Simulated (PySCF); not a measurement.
Gas-phase reaction: 2 InBr3 + H2 + 2 Cl2 = 2 InHCl2 + 3 Br2

Energies from PySCF (xtb for GFN2), thermal terms from the rigid-rotor harmonic-oscillator model, ideal gas at 1 bar. † marks an energy on the PBE0/def2-TZVP geometry and frequencies; other levels use their own. All species are closed-shell singlets. B3LYP is the form with VWN-RPA correlation. In: scalar-relativistic def2 core potential, no spin-orbit coupling. Br: all electrons, no relativistic terms. InHCl2: computed as isolated molecules; such fragments, hydroxides, amides, oligomers or adducts are transient or little studied in the gas.

PBE/def2-TZVP† gives ΔH°(298 K) = 199 kJ.

**Question.** What do B3LYP/def2-TZVP†, BLYP/def2-TZVP†, GFN2-xTB give?

**Answer.** B3LYP/def2-TZVP†: 197 kJ; BLYP/def2-TZVP†: 185 kJ; GFN2-xTB: 156 kJ. For scale, ΔH°(298 K) is 199 kJ at this level, 213 kJ at ωB97M-V/def2-TZVP†, and runs from 156 to 250 kJ over the 18 levels computed.
